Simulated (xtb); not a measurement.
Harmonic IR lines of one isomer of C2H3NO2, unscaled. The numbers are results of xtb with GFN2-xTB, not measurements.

wavenumber (cm⁻¹): 281 (w), 508 (w), 595 (w), 906 (vw), 1146 (m), 1357 (s), 1375 (w), 1779 (s), 1837 (vs), 2758 (m), 2765 (m)

Task: Which structure gives these lines?
A) `C=NC(=O)O`
B) `O=CNC=O`
C) `N#COCO`

Result: B, `O=CNC=O`
